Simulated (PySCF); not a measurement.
Gas-phase reaction: 2 ethylsilane + C₃H₄ (cyclic) = 2 H₃SiCCH + 3 CH₄

Computed with PySCF (xtb for GFN2) and rigid-rotor harmonic-oscillator thermochemistry at 1 bar. † marks an energy on the PBE0/def2-TZVP geometry and frequencies; other levels use their own. MP2 freezes the core. All species are closed-shell singlets. B3LYP is the form with VWN-RPA correlation. MP2 isn't extrapolated to the basis-set limit; its ΔH°(298 K) is 61.4 kJ in def2-SVP and 32.8 kJ in def2-TZVPP. The harmonic model lacks anharmonicity and excited electronic states, which grow with temperature; levels with a mode under 35 cm⁻¹ are left out. Internal rotation in ethylsilane is treated as a harmonic vibration of one conformer, which makes the entropy rough.

ΔH° and ΔS° at 298 K: B3LYP/def2-TZVP† 10 kJ, 256 J/K; GFN2-xTB 111 kJ, 262 J/K; M06-2X/def2-TZVP† 64 kJ, 256 J/K; MP2/def2-SVP† 61 kJ, 256 J/K.

**Question.** With the heat capacities included, give log10 K (1 bar) at 1200, 1400, 1600, 1800, 2000 K from B3LYP/def2-TZVP†, GFN2-xTB, M06-2X/def2-TZVP†, MP2/def2-SVP†.

**Answer.** 
| T (K) | B3LYP/def2-TZVP† | GFN2-xTB | M06-2X/def2-TZVP† | MP2/def2-SVP† |
|---|---|---|---|---|
| 1200 | 12.9 | 8.9 | 10.6 | 10.7 |
| 1400 | 12.9 | 9.5 | 10.9 | 11.0 |
| 1600 | 12.8 | 9.9 | 11.1 | 11.2 |
| 1800 | 12.8 | 10.2 | 11.2 | 11.3 |
| 2000 | 12.7 | 10.4 | 11.3 | 11.3 |
